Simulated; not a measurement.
GeH3O4, SMILES [OH][Ge]([O])([OH])[OH], multiplicity 2.

The structure is a stationary point at B3LYP-D3(BJ)/def2-SVP. The isomer is the one that the SMILES or the coordinates give; other isomers of the formula were not compared. Other conformers were not sampled.

Two levels are set side by side: PBE/def2-TZVPD and PBE0/def2-TZVPD. Energy differences of separate SCF runs at the same geometry; the states with an electron removed or added have multiplicity 3 and 1. Differences are taken from unrounded values.

```
quantity                          PBE0    PBE  PBE minus PBE0
-------------------------------  -----  -----  --------------
vertical ionisation energy (eV)  11.43  10.67           -0.77
vertical electron affinity (eV)   2.64   2.90            0.25
```
